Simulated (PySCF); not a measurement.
Gas-phase reaction: CH3CHF2 + 4 C2H2 (acetylene) → CF2 + 3 C3H4 (propyne)

Energies from PySCF (xtb for GFN2), thermal terms from the rigid-rotor harmonic-oscillator model, ideal gas at 1 bar. † marks an energy on the PBE0/def2-TZVP geometry and frequencies; other levels use their own. MP2 and CCSD(T) freeze the core. 6-31G* has spherical d functions here. All species are closed-shell singlets. B3LYP is the form with VWN-RPA correlation. MP2 isn't extrapolated to the basis-set limit; its ΔH°(298 K) is -61.0 kJ in def2-SVP and -45.2 kJ in def2-TZVPP. CCSD(T) isn't extrapolated to the basis-set limit; its ΔH°(298 K) is -69.7 kJ in def2-SVP and -52.8 kJ in def2-TZVPP. The harmonic model lacks anharmonicity and excited electronic states, which grow with temperature; levels with a mode under 35 cm⁻¹ are left out. Internal rotation in CH3CHF2 is treated as a harmonic vibration of one conformer, which makes the entropy rough.

| level | ΔE electronic, kJ | ΔH°(298 K), kJ | ΔS°(298 K), J/K | ΔG°(2000 K), kJ |
|---|---|---|---|---|
| B3LYP/6-31G* | -118 | -106 | -103 | 136 |
| CCSD(T)/def2-SVP† | -80 | -70 | -101 | 164 |
| CCSD(T)/def2-TZVPP† | -63 | -53 | -101 | 181 |
| GFN2-xTB | -46 | -34 | -104 | 208 |
| HF/6-31G* | -99 | -90 | -99 | 134 |
| HF/def2-TZVP† | -68 | -58 | -101 | 176 |
| MP2/def2-SVP† | -71 | -61 | -101 | 173 |
| PBE0/def2-SVP† | -127 | -117 | -101 | 117 |
| PBE0/def2-TZVP | -108 | -97 | -101 | 137 |
| r2SCAN/def2-TZVP† | -94 | -84 | -101 | 150 |
| ωB97X-V/def2-TZVP† | -96 | -86 | -101 | 148 |
ΔH° is lowest at PBE0/def2-SVP† and highest at GFN2-xTB. No reference value is set beside these.
